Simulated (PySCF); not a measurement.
Gas-phase reaction: 3 AlF2 + 5 H + 2 NH2 → 2 AlF3.NH3 + AlH3

Computed with PySCF and rigid-rotor harmonic-oscillator thermochemistry at 1 bar. † marks an energy on the PBE0/def2-TZVP geometry and frequencies; other levels use their own. CCSD(T) freezes the core. 6-31G* has spherical d functions here. Open shells (unrestricted): AlF2 (multiplicity 2), H (multiplicity 2), NH2 (multiplicity 2); the rest are closed-shell singlets. B3LYP is the form with VWN-RPA correlation. Adducts (AlF3.NH3) have no counterpoise correction, and HF, PBE, BLYP, B3LYP and PBE0 lack dispersion. AlF3.NH3, AlH3: computed as isolated molecules; such fragments, hydroxides, amides, oligomers or adducts are transient or little studied in the gas. CCSD(T) isn't extrapolated to the basis-set limit.

```tsv
level	ΔH°(298 K), kJ
B3LYP/6-31G*	-2218
CCSD(T)/def2-SVP†	(withheld)
CCSD(T)/def2-TZVPP†	-2239
PBE/def2-TZVP†	(withheld)
r2SCAN/def2-TZVP†	-2174
```

Task: What belongs in the gaps?

Result: 
- CCSD(T)/def2-SVP†, ΔH°(298 K), kJ: -2235
- PBE/def2-TZVP†, ΔH°(298 K), kJ: -2134
